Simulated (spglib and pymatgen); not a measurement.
# Sr₂NdGaCu₂O₇: one structure

```cif
data_Cu8Ga4Nd4O28Sr8
_chemical_formula_sum 'Sr8 Nd4 Ga4 Cu8 O28'
_space_group_name_H-M_alt 'Ima2'
_space_group_IT_number 46
_space_group_name_Hall 'I 2 -2a'
_cell_length_a 23.28688
_cell_length_b 5.58919
_cell_length_c 5.46935
_cell_angle_alpha 90.000
_cell_angle_beta 90.000
_cell_angle_gamma 90.000
loop_
_atom_site_label
_atom_site_type_symbol
_atom_site_symmetry_multiplicity
_atom_site_Wyckoff_symbol
_atom_site_fract_x
_atom_site_fract_y
_atom_site_fract_z
_atom_site_occupancy
Sr1 Sr 8 c 0.15260 0.48090 0.49960 1
Nd1 Nd 4 a 0.00000 0.00000 0.00080 1
Ga1 Ga 4 b 0.75000 0.07080 0.46750 1
Cu1 Cu 8 c 0.07520 0.50130 0.00160 1
O1 O 4 b 0.75000 0.12000 0.11900 1
O2 O 8 c 0.06760 0.75040 0.25130 1
O3 O 8 c 0.06530 0.24820 0.25060 1
O4 O 8 c 0.17750 0.45320 0.03370 1
```

Task: Which lines does a powder of this crystal give with Co Kα radiation (λ = 1.79026 Å)?

Result: Simulated powder pattern, Co Kα, λ = 1.79026 Å (kinematic, ideal powder, no thermal factors, no anomalous dispersion; the 30 strongest lines at most, above 1 %, up to 2θ = 90°):

```csv
2θ (°),I/Imax (%),hkl
8.82,33,(200)
22.76,1.9,(310)
26.47,5.0,(011)
27.96,6.7,(211)
28.98,2.5,(510)
37.36,27,(020)
37.93,100,(611)
38.21,29,(002)
42.41,1.7,(121)
45.09,20,(811)
46.49,4.9,(620)
47.21,4.0,(602)
52.72,2.1,(820)
53.37,2.7,(802)
54.51,29,(022)
54.94,9.3,(12 0 0)
55.34,3.7,(222)
65.12,2.7,(14 0 0)
67.77,16,(631)
68.33,6.5,(12 2 0)
68.89,26,(613)+(12 0 2)
71.58,3.6,(14 1 1)
72.81,5.5,(831)
73.89,4.4,(813)
77.55,2.3,(14 2 0)
78.08,1.9,(14 0 2)
79.68,3.9,(040)+(732)
81.08,9.3,(12 2 2)
81.79,4.3,(004)
89.92,6.0,(14 2 2)
```

Coordinates from mp-541323 of the Materials Project (computed, not measured). Analysis: spglib and pymatgen, 0.01 Å.
